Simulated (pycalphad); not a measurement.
CALPHAD calculation (pycalphad, COST 507 light-alloy database (1999)), 1 atm. The database dates from 1999; later assessments differ in places, in temperatures and in the compounds included. Phase fractions are per mole of atoms. Kinetics are ignored, which matters at the lower temperatures.

Give the equilibrium state of Cr-67.62Al (wt.%) at 525 K.


```
T = 525.00 K, P = 101325 Pa, N = 1 mol of atoms
G = -31859 J/mol, H = -11873 J/mol, S = 38.07 J/(mol K)  (SER reference)
chemical potentials (J/mol): Cr -87905, Al -17936
phase             fraction      x(Cr)      x(Al)
AL4CR               0.9783     0.2000     0.8000
AL11CR2             0.0217     0.1538     0.8462
```

Give the equilibrium state of Cr-67.62Al (wt.%) at 1350 K.


```
T = 1350.00 K, P = 101325 Pa, N = 1 mol of atoms
G = -77401 J/mol, H = 35048 J/mol, S = 83.30 J/(mol K)  (SER reference)
chemical potentials (J/mol): Cr -92186, Al -73727
phase             fraction      x(Cr)      x(Al)
LIQUID              0.7650     0.1656     0.8344
AL9CR4_H            0.2350     0.3077     0.6923
```

Database names, with the compositions (at.%) that they take in these runs: AL9CR4_H: Al 69 Cr 31; AL4CR: Al 80 Cr 20; AL11CR2: Al 85 Cr 15.
